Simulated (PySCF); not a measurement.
Gas-phase reaction: 4 H3SiNH2 + 2 SiH ⇌ 2 SiH2(NH2)2 + i-Si4H10

Method: PySCF energies plus ideal-gas RRHO corrections (1 bar). † marks an energy on the PBE0/def2-TZVP geometry and frequencies; other levels use their own. MP2 and CCSD(T) freeze the core. 6-31G* has spherical d functions here. Open shells (unrestricted): SiH (multiplicity 2); the rest are closed-shell singlets. Spin-orbit splitting is ignored; it lowers the true energy and changes the entropy of SiH. B3LYP is the form with VWN-RPA correlation. H3SiNH2, SiH2(NH2)2: computed as isolated molecules; such fragments, hydroxides, amides, oligomers or adducts are transient or little studied in the gas. MP2 isn't extrapolated to the basis-set limit. CCSD(T) isn't extrapolated to the basis-set limit.

```
level               ΔH°(298 K), kJ
------------------  --------------
B3LYP/6-31G*                  -654
B3LYP/def2-TZVP†               [?]
CCSD(T)/def2-SVP†             -649
HF/def2-TZVP†                  [?]
M06-2X/def2-TZVP†             -697
MP2/def2-SVP†                 -683
MP2/def2-TZVPP†                [?]
PBE0/def2-SVP†                -729
PBE0/def2-TZVP                 [?]
LDA/def2-TZVP†                -841
ωB97M-V/def2-TZVP†            -702
```

Task: Some entries are withheld; supply them.

Result: 
- B3LYP/def2-TZVP†, ΔH°(298 K), kJ: -651
- HF/def2-TZVP†, ΔH°(298 K), kJ: -540
- MP2/def2-TZVPP†, ΔH°(298 K), kJ: -721
- PBE0/def2-TZVP, ΔH°(298 K), kJ: -727
